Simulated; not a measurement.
## Refining one setting for BeBr2 (Ibam, 6 atoms in the cell)

```
CELL_PARAMETERS angstrom
     -2.90125     5.35407     2.81233
      2.90125    -5.35407     2.81233
      2.90125     5.35407    -2.81233
ATOMIC_POSITIONS crystal
  Be 0.25000 0.25000 0.00000
  Be 0.75000 0.75000 0.00000
  Br 0.11339 0.20952 0.32291
  Br 0.88661 0.79048 0.67709
  Br 0.38661 0.70952 0.09613
  Br 0.61339 0.29048 0.90387
```

Method of the run: HSE06, default PAW files made with PBE (plane waves).

The starting cell comes from a database of computed structures (which also holds hypothetical and non-ambient phases and stackings), without a prior relaxation at this level. Its lattice was rescaled by a random factor within 2.5 % of one. The program's pressure includes its estimate of the finite-basis (Pulay) stress.

Held fixed: basis.ecutwfc = 420 eV; hamiltonian.xc = hse06; hamiltonian.pseudopotentials = {kind: paw} (the program's default PAW files); scf.occupations.method = fixed.

ΔF is the free energy per atom less that of the last row (4 4 4).

```json
[
 {"kpoints.mp_grid.grid": "1 1 1", "ΔF (meV/atom)": "19.0", "pressure (GPa)": "-1.17", "largest force (eV/Å)": "0.822", "gap on the mesh (eV)": "6.706", "k-points": "1", "iterations": "13"},
 {"kpoints.mp_grid.grid": "2 2 2", "ΔF (meV/atom)": "2.4", "pressure (GPa)": "-1.19", "largest force (eV/Å)": "0.504", "gap on the mesh (eV)": "6.431", "k-points": "5", "iterations": "16"},
 {"kpoints.mp_grid.grid": "3 3 3", "ΔF (meV/atom)": "0.02", "pressure (GPa)": "-1.24", "largest force (eV/Å)": "0.508", "gap on the mesh (eV)": "6.441", "k-points": "8", "iterations": "16"},
 {"kpoints.mp_grid.grid": "4 4 4", "ΔF (meV/atom)": "0.00", "pressure (GPa)": "-1.24", "largest force (eV/Å)": "0.508", "gap on the mesh (eV)": "6.415", "k-points": "18", "iterations": "16"}
]
```

Gap on the mesh within 0.05 eV of the last row: from kpoints.mp_grid.grid = 2 2 2 on; the one before it is off by 0.29 eV.

Largest force within 0.02 eV/Å of the last row: from kpoints.mp_grid.grid = 2 2 2 on; the one before it is off by 0.31 eV/Å. The value it settles on is 0.508 eV/Å at this level of theory and with the other settings as held.

Gaps are taken between levels on the mesh.

Keys are those of the program.
